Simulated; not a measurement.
**Whose spectrum is this?**

Method: PBE, independent particles, without spin-orbit coupling, line width 0.1 eV (Gaussian); metals get a typed carrier damping. The response is along the first axis of the cell.

| E (eV) | Im ε |
| --- | --- |
| 0.50 | 25.94 |
| 0.75 | 20.66 |
| 1.00 | 29.15 |
| 1.25 | 28.39 |
| 1.50 | 23.41 |
| 1.75 | 28.46 |
| 2.00 | 18.46 |
| 2.25 | 18.41 |
| 2.50 | 10.52 |
| 2.75 | 9.17 |
| 3.00 | 8.03 |
| 3.25 | 7.17 |
| 3.50 | 5.17 |
| 3.75 | 4.34 |
| 4.00 | 4.01 |
| 4.25 | 4.46 |
| 4.50 | 4.18 |
| 4.75 | 3.75 |
| 5.00 | 3.89 |
| 5.25 | 3.75 |
| 5.50 | 2.25 |
| 5.75 | 2.99 |
| 6.00 | 3.93 |
| 6.25 | 4.04 |
| 6.50 | 2.75 |
| 6.75 | 2.99 |
| 7.00 | 4.79 |
| 7.25 | 5.89 |
| 7.50 | 2.99 |
| 7.75 | 2.21 |
| 8.00 | 1.98 |
| 8.25 | 1.40 |
| 8.50 | 1.11 |
| 8.75 | 1.01 |
| 9.00 | 0.99 |
| 9.25 | 0.83 |
| 9.50 | 0.69 |
| 9.75 | 0.58 |
| 10.00 | 0.49 |
| 10.25 | 0.43 |
| 10.50 | 0.38 |
| 10.75 | 0.40 |
| 11.00 | 0.40 |
| 11.25 | 0.39 |
| 11.50 | 0.32 |
| 11.75 | 0.27 |
| 12.00 | 0.25 |
| 12.25 | 0.25 |
| 12.50 | 0.26 |
| 12.75 | 0.24 |
| 13.00 | 0.20 |
| 13.25 | 0.17 |
| 13.50 | 0.16 |
| 13.75 | 0.16 |
| 14.00 | 0.13 |
| 14.25 | 0.12 |
| 14.50 | 0.10 |
| 14.75 | 0.10 |
| 15.00 | 0.10 |
| 15.25 | 0.10 |
| 15.50 | 0.10 |
| 15.75 | 0.10 |
| 16.00 | 0.10 |

Which of these systems gave the spectrum?
A. Bi2Te3 (R-3m)
B. Y (P6_3/mmc)
C. TePb (Fm-3m)

B. Y (P6_3/mmc): a metal, with a Drude term, main peak of the conductivity above 1 eV at 1.74 eV. The others: Bi2Te3 (R-3m), least direct gap 0.29 eV, ε∞ = 43.14 along the first axis, strongest peak along the first axis at 1.60 eV; TePb (Fm-3m), least direct gap 0.73 eV, ε∞ = 29.31 along the first axis, strongest peak along the first axis at 1.91 eV.

Measured cost of this study's runs, whether or not they are used above (PBE, cutoff 420 eV), on shared hosts:

| run | formula | atoms | k-mesh | dense mesh | hardware | wall time |
| --- | --- | --- | --- | --- | --- | --- |
| SCF and bands | Y | 2 | 7×7×4 | – | 4 threads of Intel Xeon Platinum 8488C (Sapphire Rapids) | 0.67 s |
| SCF and optical response | Y | 2 | 9×9×5 | 12×12×6 | 4 threads of Intel Xeon Platinum 8488C (Sapphire Rapids) | 24 s |
| SCF and bands | Bi2Te3 | 5 | 6×6×6 | – | 4 threads of Arm Neoverse V1 | 9.8 s |
| SCF and optical response | Bi2Te3 | 5 | 6×6×6 | 8×8×8 | 4 threads of Arm Neoverse V1 | 14 min |
| SCF and bands | TePb | 2 | 6×6×6 | – | 4 threads of Arm Neoverse V2 | 1 s |
| SCF and optical response | TePb | 2 | 6×6×6 | 8×8×8 | 4 threads of Arm Neoverse V2 | 24 s |
